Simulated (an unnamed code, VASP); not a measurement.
# SnTe2 (1T SnTe2 monolayer) in two plane-wave programs

Aim: how closely do two programs agree when they are given the same cell, functional and k mesh? Of the first pair: The structure shown is the start of the unnamed-code relaxation below; VASP solves that cell, so the two are compared at the walk's first step.

Method: plane waves, with VASP 6.6.1 beside it; PBE, in the unnamed code.

### 1. The starting structure

The cell holds 3 atoms: 1 Sn and 2 Te. Cell: a = 3.800 Å, b = 3.800 Å, c = 16.200 Å, α = 90.0°, β = 90.0°, γ = 120.0°. As first built, before any earlier steps moved the atoms or strained the cell (in the runner's words): own sheet built from covalent radii; start for a relaxation. Vacuum lies along c.

### 2. The unnamed code: relaxation, PBE

The unnamed code runs on its PAW soft_1 files.

The two programs are compared at the cell with which this relaxation starts, whose forces are those of its first step.

input.yaml reads:

```yaml
crystal:
  lattice:
    - [3.80044, 0.0, 0.0]
    - [-1.90022, 3.291278, 0.0]
    - [0.0, 0.0, 16.2]
  atoms:
    - { symbol: Sn, position: [0.0, 0.0, 0.5] }
    - { symbol: Te, position: [0.33333333, 0.66666667, 0.59866131] }
    - { symbol: Te, position: [0.66666667, 0.33333333, 0.40133869] }
kpoints:
  mp_grid: { grid: [5, 5, 1] }
scf:
  occupations: { method: fermi_dirac, width: 0.05 }
  max_iter: 100
  lower_state_search: "off"
hamiltonian:
  xc: pbe
  pseudopotentials: { kind: paw, paw: { folder: soft_1 } }
relax:
  adjacent_minimum: "off"
  f_tol: 0.05
  max_steps: 40
  cell: { fix: [c, alpha, beta] }
```

Started as:

```
dft run input.yaml --threads 4 --pin off --max-ram 10240MiB --backend cpu --events-out ev --progress --plain --runs-dir out
```

Numbers of over 12 decimals in the logs are rounded to 6 here.

Log:

```text
Engine: dft, aarch64-unknown-linux-gnu
Pseudopotentials: kind: paw
Pseudopotential: Sn, paw, valence charge 14, recommended cutoff 420 eV (normal), soft_1/Sn.paw
Pseudopotential: Te, paw, valence charge 16, recommended cutoff 420 eV (normal), soft_1/Te.paw
Functional definition: PBE
  parameter kappa = 0.804
  parameter beta = 0.066725
  exchange = pbe_x(kappa = kappa, mu = beta*pi^2/3)
  correlation = pbe_c(beta = beta)
Crystal: 3 atoms, lattice volume = 202.635 Å³
Basis set: ecut = 420 eV, 3955 PW (Γ), exchange–correlation on 54×54×240 points (8 copies of the dense FFT grid, shifted against one another)
Bands: 28, of which v1, the nominal top of the filled ones, is band 23 counted from 1 (22 counted from 0)
Symmetry: 12 space group operations
Space group: P-3m1 (ITA 164), of the structure as read, at distance tolerance 5.9e-5 Å
k-points: 5 of 25
Non-local potential: Sn, projectors of the file, l = 0: 2, l = 1: 2, l = 2: 2, l = 3: 1
Non-local potential: Te, projectors of the file, l = 0: 2, l = 1: 2, l = 2: 2, l = 3: 1
PAW form: soft (Blöchl's): semilocal exchange-correlation on the pseudo side does not see the compensation charge
PAW one-centre angular grid: Sn, 590 points (default); XC on 64 Gauss nodes
PAW one-centre angular grid: Te, 590 points (default); XC on 64 Gauss nodes
Initial density: superposition of atomic densities (neutral atoms: chi_scale 0, normalization atom)
Initial wavefunctions: pseudopotential atomic-orbital guess
Functional: x = pbe(κ = 0.804, μ = 0.219515), c = pbe(β = 0.066725)
iter 1 solved again at ethr=1.05e-3 eV; its pass at ethr=3.10e-3 eV (dr2=4.85e-1 eV) is discarded
SCF iter   1: F=—  HF=-19983.268175 eV  |F-HF|=—  |Δ(HF+E_count)|=         —  Δρ=1.50e-2  dr2=4.84e-1  ethr=1.05e-3  ⟨swp⟩=1.0  Hψ=975  notcnv=0
preconditioner: auto → LDOS  [insulator: Δε(μ)=0.153 eV  Ē_g=9.499 eV  σ=0.050 eV  W_gap=0.64  n_scr=40 (ndim 8)  ℏωp=10.4 eV  f_vac=0.570  D(μ)=2.97/eV (n_scr^D=8)  ε∞_Penn≈2.2  β→1.0]
SCF iter   2: F=—  HF=-19983.202906 eV  |F-HF|=—  |Δ(HF+E_count)|=   6.53e-2  Δρ=4.53e-3  dr2=5.34e-2  ethr=1.05e-3  ⟨swp⟩=3.6  Hψ=252  notcnv=0
SCF iter   3: F=—  HF=-19983.204682 eV  |F-HF|=—  |Δ(HF+E_count)|=   1.78e-3  Δρ=2.74e-3  dr2=1.96e-2  ethr=1.16e-4  ⟨swp⟩=3.2  Hψ=303  notcnv=0
SCF iter   4: F=—  HF=-19983.198447 eV  |F-HF|=—  |Δ(HF+E_count)|=   6.23e-3  Δρ=6.86e-4  dr2=1.76e-3  ethr=4.26e-5  ⟨swp⟩=2.0  Hψ=274  notcnv=0  defer=2
SCF iter   5: F=—  HF=-19983.198195 eV  |F-HF|=—  |Δ(HF+E_count)|=   2.52e-4  Δρ=2.07e-4  dr2=1.10e-4  ethr=3.83e-6  ⟨swp⟩=2.0  Hψ=204  notcnv=0  defer=2
SCF iter   6: F=—  HF=-19983.198199 eV  |F-HF|=—  |Δ(HF+E_count)|=   3.52e-6  Δρ=7.12e-5  dr2=3.12e-5  ethr=2.40e-7  ⟨swp⟩=3.0  Hψ=279  notcnv=0  defer=2
SCF iter   7: F=—  HF=-19983.198211 eV  |F-HF|=—  |Δ(HF+E_count)|=   1.17e-5  Δρ=2.19e-5  dr2=1.42e-6  ethr=6.78e-8  ⟨swp⟩=2.0  Hψ=204  notcnv=0  defer=2
SCF iter   8: F=-19983.198212 eV  HF=-19983.198212 eV  |F-HF|=6.44e-8  |Δ(HF+E_count)|=   8.90e-7  Δρ=3.95e-6  dr2=3.64e-8  ethr=2.17e-10  ⟨swp⟩=4.8  Hψ=638  notcnv=0
SCF 1 converged in 8 iterations: F = -19983.198212 eV  dr2 = 3.64e-8
  greatest PAW one-centre occupation: 0.998 electrons in one spin orbital (limit 2), on the Te atom at site 2 (counted from 0), in its partial waves of l = 2
relax step   1: F+E_penalty+E_count = -19983.19821159 eV  Δ(F+E_penalty+E_count) = +0.000e0 eV  max|allowed force component| = 3.443e0 eV/Å  Δτ_max = 0.0000 Å  P = +8.773 GPa  Ω = 202.635 Å³  fix = [c, alpha, beta]  reactions: c +8.701 GPa  (8 SCF iters, dr2 threshold 1.00e-7 eV, accepted)
[...]
relax step   3: F+E_penalty+E_count = -19984.54713942 eV  Δ(F+E_penalty+E_count) = -2.476e-1 eV  max|allowed force component| = 3.809e-1 eV/Å  Δτ_max = 0.0183 Å  P = +0.952 GPa  Ω = 230.577 Å³  energy of the carried Pulay correction = -1.713e-3 eV  fix = [c, alpha, beta]  reactions: c +0.943 GPa  (6 SCF iters, dr2 threshold 3.00e-7 eV, accepted)
[...]
relax step   4: F+E_penalty+E_count = -19984.57723970 eV  Δ(F+E_penalty+E_count) = -3.010e-2 eV  max|allowed force component| = 9.252e-2 eV/Å  Δτ_max = 0.0232 Å  P = +0.206 GPa  Ω = 236.137 Å³  energy of the carried Pulay correction = -2.013e-3 eV  fix = [c, alpha, beta]  reactions: c +0.228 GPa  (5 SCF iters, dr2 threshold 3.00e-7 eV, accepted)
[...]
relax step   5: F+E_penalty+E_count = -19984.57897509 eV  Δ(F+E_penalty+E_count) = -1.735e-3 eV  max|allowed force component| = 1.188e-3 eV/Å  Δτ_max = 0.0125 Å  P = -0.006 GPa  Ω = 237.298 Å³  energy of the carried Pulay correction = -2.075e-3 eV  fix = [c, alpha, beta]  reactions: c -0.001 GPa  (4 SCF iters, dr2 threshold 3.00e-7 eV, accepted)
[...]
relax step   6: F+E_penalty+E_count = -19984.58036285 eV  Δ(F+E_penalty+E_count) = -1.388e-3 eV  max|allowed force component| = 1.515e-3 eV/Å  Δτ_max = 0.0000 Å  P = -0.007 GPa  Ω = 237.298 Å³  fix = [c, alpha, beta]  reactions: c -0.004 GPa  stress off target by 9.41e-3 GPa on what of the cell is left free  SCF on the basis re-selected at this cell (its energy is not comparable with the rows above)  (7 SCF iters)
basis re-selected at this cell: Δ(F+E_penalty+E_count) = -1.388e-3 eV, ΔP = -0.001 GPa vs the last step (what re-selecting the basis moved, of the pressure what is left beyond the Pulay correction that the steps carried, after the strain that the cell walked since its last selection, with what the two solves' SCF thresholds leave and, on support functions, any second-order correction that the steps lacked; it is no measure of the basis error at this ecutwfc). The dense FFT grid was sized anew with the basis: this SCF ran on 30×30×120 points, the steps before it on 27×27×120, so part of this shift can come from that change (see relax.cell in the input reference). [rest of the remark cut]
SCF converged after 7 iterations
Free energy (F): -19984.580363 eV
Harris-Foulkes:  -19984.580363 eV  (|F-HF|=2.55e-11)
Internal energy: -19984.543067 eV  (E = F + TS)
E sigma→0 (E₀):  -19984.561715 eV
Entropy (-TS):   -0.037296 eV (-12.432 meV/atom)
Fermi energy:    0.419566 eV
--- Per-component energies (eV) ---
  E_band       = -994.737505
  E_kinetic    = 510.196931
  E_local      = -19681.365237  (includes V_loc(G=0)·N_el)
  E_nonlocal   = 276.186532
  E_hartree    = 9648.790575
  E_xc         = -368.908026
  E_vxc        = -281.538954  (∫ρ·V_xc dr)
  E_paw        = -13712.189023  (= ΣΔE_a)
  E_vpaw       = -1115.798447  (= ΣTr[D̂ρ^β])
  E_aug_tail   = 0.000475  (compensation charges beyond the density's cutoff)
  E_ewald      = 3342.744707
  E_smearing   = -0.037296  (= −TS)
  E_closure    = -0.000000  (closes the sum)
  Σ components = -19984.580363   (vs F -19984.580363, Δ=0.00e0)
--- Forces (eV/Å), atoms counted from 1 ---
  atom   1  Sn     0.00000000     0.00000000     0.00000000
  atom   2  Te    -0.00000000    -0.00000000    -0.00151530
  atom   3  Te     0.00000000     0.00000000     0.00151530
  max |Σ_I F_I| component: 2.31e-18 eV/Å
--- Stress (GPa, compression-positive) ---
       -0.009405       0.000000       0.000000
        0.000000      -0.009405      -0.000000
        0.000000      -0.000000      -0.003660
  P = ⅓ Tr σ = -0.0075 GPa (-0.075 kbar)
--- Relaxed structure (5 steps of the walk, 5 accepted, 1 SCFs on fresh bases) ---
  F+E_penalty+E_count = -19984.58036285 eV   max|allowed force component| = 1.515e-3 eV/Å   (the final SCF, on the basis selected at the relaxed cell)
  cell:  # Å, volume = 237.2976 Å³
    - [4.112670, 0, 0]
    - [-2.056335, 3.561676, 0]
    - [0, 0, 16.2]
  atoms:
    - { symbol: Sn, position: [0, 0, 0.5] }
    - { symbol: Te, position: [0.333333, 0.666667, 0.611808] }
    - { symbol: Te, position: [0.666667, 0.333333, 0.388192] }
```

Elapsed: 3.5 s, on 4 threads of Arm Neoverse V2, shared host; peak memory 0.49 GiB.

### 3. VASP: single point, PBE, start cell, pair 1

The same cell, functional, mesh and smearing now go to VASP, with its own data sets.

Lines of VASP's logs that name or quote its potential files are left out.

INCAR reads:

```
SYSTEM = SnTe2
PREC = Accurate
ENCUT = 400
EDIFF = 1E-06
NELM = 120
ISMEAR = -1
SIGMA = 0.05
LREAL = .FALSE.
ALGO = Normal
GGA = PE
NBANDS = 19
LORBIT = 11
LWAVE = .FALSE.
LCHARG = .FALSE.
ISIF = 2
LASPH = .TRUE.
GGA_COMPAT = .FALSE.
```

POSCAR reads:

```
SnTe2
1.0
    3.8004400000      0.0000000000      0.0000000000
   -1.9002200000      3.2912780000      0.0000000000
    0.0000000000      0.0000000000     16.2000000000
Sn Te
1 2
Direct
    0.0000000000      0.0000000000      0.5000000000
    0.3333332827      0.6666665654      0.5986612963
    0.6666667173      0.3333334346      0.4013387037
```

KPOINTS reads:

```
Automatic mesh
0
Gamma
5 5 1
0 0 0
```

Potentials, in the order of the species: Sn_d and Te (PBE family, release 64).

Started as:

```
mpirun -np 1 vasp_std
```

Log:

```text
[banner, memory and clock lines left out]
running    1 mpi-ranks, on    1 nodes
 distrk:  each k-point on    1 cores,    1 groups
 distr:  one band on    1 cores,    1 groups

 POSCAR found type information on POSCAR SnTe
 POSCAR found :  2 types and       3 ions
 LDA part: xc-table for (Slater+PW92), standard interpolation
 POSCAR, INCAR and KPOINTS ok, starting setup
 FFT: planning ... GRIDC
 FFT: planning ... GRID_SOFT
 FFT: planning ... GRID
 WAVECAR not read
 entering main loop
       N       E                     dE             d eps       ncg     rms          rms(c)
DAV:   1     0.166691112274E+03    0.16669E+03   -0.10383E+04   206   0.100E+03
DAV:   2     0.550043147412E+01   -0.16119E+03   -0.15816E+03   250   0.231E+02
DAV:   3    -0.854154038915E+01   -0.14042E+02   -0.13949E+02   241   0.864E+01
DAV:   4    -0.903932139500E+01   -0.49778E+00   -0.49754E+00   283   0.175E+01
DAV:   5    -0.904669003083E+01   -0.73686E-02   -0.73685E-02   291   0.193E+00    0.105E+01
DAV:   6    -0.894482041094E+01    0.10187E+00   -0.12339E-01   248   0.407E+00    0.644E+00
DAV:   7    -0.891603729818E+01    0.28783E-01   -0.12560E-01   238   0.232E+00    0.618E-01
DAV:   8    -0.891432723169E+01    0.17101E-02   -0.13787E-02   229   0.115E+00    0.384E-01
DAV:   9    -0.891419748738E+01    0.12974E-03   -0.95702E-04   278   0.200E-01    0.126E-01
DAV:  10    -0.891409731865E+01    0.10017E-03   -0.12785E-04   294   0.687E-02    0.541E-02
DAV:  11    -0.891399623291E+01    0.10109E-03   -0.78752E-05   254   0.367E-02    0.227E-02
DAV:  12    -0.891400740895E+01   -0.11176E-04   -0.21836E-05   208   0.179E-02    0.183E-02
DAV:  13    -0.891407866395E+01   -0.71255E-04   -0.27625E-05   216   0.218E-02    0.848E-03
DAV:  14    -0.891416310741E+01   -0.84443E-04   -0.61029E-06   214   0.128E-02    0.546E-03
DAV:  15    -0.891420579712E+01   -0.42690E-04   -0.72448E-07   195   0.479E-03    0.314E-03
DAV:  16    -0.891423627194E+01   -0.30475E-04   -0.74241E-07   184   0.619E-03    0.181E-03
DAV:  17    -0.891424091515E+01   -0.46432E-05   -0.11634E-07   190   0.189E-03    0.107E-03
DAV:  18    -0.891424157691E+01   -0.66176E-06   -0.18539E-08   182   0.689E-04
   1 F= -.89142416E+01 E0= -.88960884E+01  d E =-.363063E-01
```

Hardware: 1 MPI rank of Intel Xeon Platinum 8375C at 2.90GHz (Ice Lake), shared host.

From OUTCAR (step 3):

```text
ion  position               nearest neighbor table
   1  0.000  0.000  0.500-   2 2.71   3 2.71   3 2.71   2 2.71   3 2.71   2 2.71
   2  0.333  0.667  0.599-   1 2.71   1 2.71   1 2.71
   3  0.667  0.333  0.401-   1 2.71   1 2.71   1 2.71

  LATTYP: Found a hexagonal cell.
 ALAT       =     3.8004400000
 C/A-ratio  =     4.2626643231

 Subroutine GETGRP returns: Found 12 space group operations
 (whereof 12 operations were pure point group operations)

The static configuration has the point symmetry D_3d.

 Found      5 irreducible k-points:

   k-points           NKPTS =      5   k-points in BZ     NKDIM =      5   number of bands    NBANDS=     19

   dimension x,y,z NGX =    28 NGY =   28 NGZ =  108
   dimension x,y,z NGXF=    56 NGYF=   56 NGZF=  216

   ENCUT  =  400.0 eV  29.40 Ry    5.42 a.u.   6.20  6.20 26.42*2*pi/ulx,y,z

   NELECT =      26.0000    total number of electrons

 k-points in reciprocal lattice and weights: Automatic mesh
   0.00000000  0.00000000  0.00000000       0.040
   0.20000000  0.00000000  0.00000000       0.240
   0.40000000  0.00000000  0.00000000       0.240
   0.20000000  0.20000000  0.00000000       0.240
   0.40000000  0.20000000  0.00000000       0.240

 average (electrostatic) potential at core
       1-107.0768       2 -93.9190       3 -93.9190

 E-fermi :   0.3440

 k-point     1 :       0.0000    0.0000    0.0000
  band No.  band energies     occupation
    ...
      9      -1.6573      2.00000
     10      -0.4692      2.00000
     11      -0.4692      2.00000
     12       0.2687      1.63706
     13       0.2687      1.63706
     14       2.3219      0.00000
     15       3.1809      0.00000
     16       3.8914      0.00000
     17       3.8914      0.00000
     18       4.4789      0.00000
    ...

 k-point     2 :       0.2000    0.0000    0.0000
  band No.  band energies     occupation
    ...
      9      -3.3804      2.00000
     10      -1.8093      2.00000
     11      -1.7082      2.00000
     12      -1.2841      2.00000
     13       0.3208      1.22846
     14       1.9672      0.00000
     15       4.0583      0.00000
     16       4.8371      0.00000
     17       4.9152      0.00000
     18       4.9795      0.00000
    ...

 k-point     3 :       0.4000    0.0000    0.0000
  band No.  band energies     occupation
    ...
     10      -2.9618      2.00000
     11      -2.7540      2.00000
     12      -0.9317      2.00000
     13      -0.1377      1.99987
     14       0.3548      0.89265
     15       3.7107      0.00000
     16       3.9492      0.00000
     17       5.1623      0.00000
     18       5.4678      0.00000
     19       6.4350      0.00000

  Total       11.1684388     11.1684416     11.1125739     -0.0000000      0.0000000      0.0000000
  in kB       88.3058732     88.3058954     87.8641646     -0.0000000      0.0000000      0.0000000
  external PRESSURE =      88.1586444 kB  Pullay stress =       0.0000000 kB

  energy-cutoff  :      400.00
  volume of cell :      202.63
      direct lattice vectors                 reciprocal lattice vectors
     3.800440000  0.000000000  0.000000000     0.263127427  0.151916672  0.000000000
    -1.900220000  3.291278000  0.000000000     0.000000000  0.303833344  0.000000000
     0.000000000  0.000000000 16.200000000     0.000000000  0.000000000  0.061728395

 POSITION                                       TOTAL-FORCE (eV/Angst)
 -----------------------------------------------------------------------------------
      0.00000      0.00000      8.10000         0.000000      0.000000      0.000000
      0.00000      2.19419      9.69831        -0.000000     -0.000000      3.482801
      1.90022      1.09709      6.50169         0.000000     -0.000000     -3.482801
 -----------------------------------------------------------------------------------
    total drift:                               -0.000000      0.000000      0.000000

  FREE ENERGIE OF THE ION-ELECTRON SYSTEM (eV)
  ---------------------------------------------------
  free  energy   TOTEN  =        -8.9142415769 eV

  energy  without entropy=       -8.8779352871  energy(sigma->0) =       -8.89608843

 total charge
# of ion       s       p       d       tot
------------------------------------------
    1        1.116   1.287  10.157  12.560
    2        1.395   2.069   0.047   3.511
    3        1.395   2.069   0.047   3.511
--------------------------------------------------
tot          3.906   5.425  10.252  19.583

[... 2 further parts left out ...]
```

The gap is under twice the smearing width, so the edge states are partly filled and the run can't tell a small gap from a semimetal.

### 4. Side by side

Known differences besides the potentials themselves: the data sets hold 46 valence electrons in the unnamed code (on its PAW soft_1 files) and 26 in VASP; the cutoff is 420 eV in the unnamed code and 400 eV in VASP. Total energies have different zeros and are not compared.

Forces (eV/Å; atoms numbered as in POSCAR):

```tsv
atom	unnamed code x, y, z	VASP x, y, z
Sn1	0.000, 0.000, 0.000	0.000, 0.000, 0.000
Te2	0.000, 0.000, 3.443	0.000, 0.000, 3.483
Te3	0.000, 0.000, -3.443	0.000, 0.000, -3.483
```

The forces differ by 19 meV/Å r.m.s., which is 1.2 % of the r.m.s. force of 1.642 eV/Å (both taken over all components). Where the cell holds vacuum, a pressure given here is an average over it and none of the material.

### 5. The unnamed code: relaxation, PBE

This run makes the geometry at which the two programs are then compared.

The structure compared here is the end of the unnamed-code relaxation.

This is the run of step 2 again, met here at its other cell.

### 6. VASP: single point, PBE, cell relaxed in part, pair 2

The same cell, functional, mesh and smearing now go to VASP, with its own data sets.

INCAR: that of step 3 with these lines changed.

```diff
@@ -2,3 +2,3 @@
 PREC = Accurate
-ENCUT = 400
+ENCUT = 500
 EDIFF = 1E-06
```

POSCAR reads:

```
SnTe2
1.0
    4.1126696952      0.0000000000      0.0000000000
   -2.0563348476      3.5616764335      0.0000000000
    0.0000000000      0.0000000000     16.2000000000
Sn Te
1 2
Direct
    0.0000000000      0.0000000000      0.5000000000
    0.3333333333      0.6666666667      0.6118083020
    0.6666666667      0.3333333333      0.3881916980
```

KPOINTS is that of step 3.

Started as:

```
mpirun -np 1 vasp_std
```

Log:

```text
[... set-up lines as in an earlier step ...]
 entering main loop
       N       E                     dE             d eps       ncg     rms          rms(c)
DAV:   1     0.160165252164E+03    0.16017E+03   -0.10773E+04   214   0.110E+03
DAV:   2     0.459418696560E+01   -0.15557E+03   -0.15227E+03   247   0.232E+02
DAV:   3    -0.983176970145E+01   -0.14426E+02   -0.14346E+02   233   0.863E+01
DAV:   4    -0.103601041312E+02   -0.52833E+00   -0.52620E+00   257   0.175E+01
[...]
DAV:  17    -0.103089097592E+02   -0.25954E-05   -0.35052E-08   184   0.115E-03    0.174E-03
DAV:  18    -0.103089113540E+02   -0.15948E-05   -0.63385E-08   170   0.116E-03    0.615E-04
DAV:  19    -0.103089113586E+02   -0.45693E-08   -0.15357E-09   169   0.283E-04
   1 F= -.10308911E+02 E0= -.10290275E+02  d E =-.372735E-01
```

Parts of OUTCAR (step 6):

```text
  Total       -0.0185407     -0.0185407      0.0187021      0.0000000      0.0000000     -0.0000000
  in kB       -0.1251821     -0.1251821      0.1262719      0.0000000      0.0000000     -0.0000000
  external PRESSURE =      -0.0413641 kB  Pullay stress =       0.0000000 kB

 POSITION                                       TOTAL-FORCE (eV/Angst)
 -----------------------------------------------------------------------------------
      0.00000      0.00000      8.10000        -0.000000      0.000000      0.000000
     -0.00000      2.37445      9.91129        -0.000000     -0.000000      0.008861
      2.05633      1.18723      6.28871         0.000000      0.000000     -0.008861
 -----------------------------------------------------------------------------------
    total drift:                                0.000000     -0.000000      0.000000

  FREE ENERGIE OF THE ION-ELECTRON SYSTEM (eV)
  ---------------------------------------------------
  free  energy   TOTEN  =       -10.3089113586 eV

  energy  without entropy=      -10.2716378247  energy(sigma->0) =      -10.29027459

[... 1 part as in an earlier step ...]

[... 2 further parts left out ...]
[key lines of the parts left out:]
E-fermi :  -0.7097
```

[end of part 1 of 2]

[Lines on the potential files, build, host, timing and source positions are cut from VASP's logs without a mark.]

[Logs are printed without paths, hosts, clocks, repeated set-up lines and the standing remarks that a program may print on its own settings, such as how far it seeks lower states.]

[Hosts, paths, dates, database ids (printed as entryN), source tags and the programs' standing remarks are cut or masked in the printed files.]

[VASP runs that did not converge can be left out without a line of their own.]
